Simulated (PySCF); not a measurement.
Gas-phase reaction: 5 GeH₂Cl₂ + 2 GeHCl = 3 GeCl₄ + 2 Ge₂H₆

Computed with PySCF and rigid-rotor harmonic-oscillator thermochemistry at 1 bar. † marks an energy on the PBE0/def2-TZVP geometry and frequencies; other levels use their own. CCSD(T) freezes the core. 6-31G* has spherical d functions here. All species are closed-shell singlets. B3LYP is the form with VWN-RPA correlation. Ge: all electrons, no relativistic terms. GeHCl: computed as isolated molecules; such fragments, hydroxides, amides, oligomers or adducts are transient or little studied in the gas. CCSD(T) isn't extrapolated to the basis-set limit.

CCSD(T)/def2-SVP† gives ΔH°(298 K) = -270 kJ.

### Question
What do HF/def2-TZVP†, B3LYP/6-31G*, PBE0/def2-QZVP† give?

### Answer
HF/def2-TZVP†: -158 kJ; B3LYP/6-31G*: -163 kJ; PBE0/def2-QZVP†: -240 kJ. For scale, ΔH°(298 K) is -270 kJ at this level, -236 kJ at ωB97M-V/def2-TZVP†, and runs from -323 to -138 kJ over the 19 levels computed.
